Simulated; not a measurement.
This concerns the formation energy of SnSe (NiAs type, P6₃/mmc) from the elements. Reaction: Se (P3₁21) + Sn (white tin) → SnSe (NiAs type). A negative value means that the right-hand side lies lower. The value is per atom of the solid.

SnSe (NiAs type, P6₃/mmc), 4 atoms in the cell; this is a structure built by hand that this text hasn't matched to a measured one; metallic (partly filled levels) with PBE, k-point mesh 12×12×6 on the run's own vectors.
```
CELL_PARAMETERS angstrom
      4.07288     0.00000     0.00000
     -2.03644     3.52722     0.00000
      0.00000     0.00000     7.50780
ATOMIC_POSITIONS crystal
  Sn 0.00000 0.00000 0.00000
  Se 0.33333 0.66667 0.25001
  Se 0.66667 0.33333 0.74999
  Sn 0.00000 0.00000 0.50000
```

Se (P3₁21), 3 atoms in the cell, k-point mesh 12×12×8 on the run's own vectors. Conventional cell: a = b = 4.066 Å, c = 5.131 Å, α = β = 90.00°, γ = 120.00°.

Sn (white tin, I4₁/amd), 2 atoms in the cell, k-point mesh 22×22×22 on the run's own vectors. Conventional cell: a = 5.8626 Å, b = 5.8626 Å, c = 3.1683 Å, α = 90.00°, β = 90.00°, γ = 90.00°.

Plane-wave PAW calculations with the program, its default PAW set, cutoff 420 eV, 500 eV for r2SCAN. The structures are at rest with PBE+D3(BJ); other levels are single points on them. Neutral cells; Fermi-Dirac smearing of at most 0.10 eV in the solids, energies taken to zero width. The lattices are those relaxed with PBE+D3(BJ), so at other levels the solids can be strained, which adds to the spread. A dispersion term (D3(BJ), or D4 for r2SCAN) was computed beside these levels and is taken off wherever the name lacks it. The PAW files were made for PBE and serve at the other functionals too. Space groups of crystals are read within 0.01 Å. Static lattices, no vibrational contributions. Spin-orbit coupling is left out.

### Question
Predict the value from r2SCAN+D4.

### Answer
-0.41 eV/atom, for Se (P3₁21) + Sn (white tin) → SnSe (NiAs type).

### Question
How does the value move with the functional?

### Answer
| Level | value (eV/atom) | less r2SCAN+D4 |
|---|---|---|
| PBE+D3(BJ) | -0.39 | 0.02 |
| r2SCAN | -0.42 | -0.01 |

The levels shown span 0.03 eV/atom, from r2SCAN (-0.42) to PBE+D3(BJ) (-0.39).
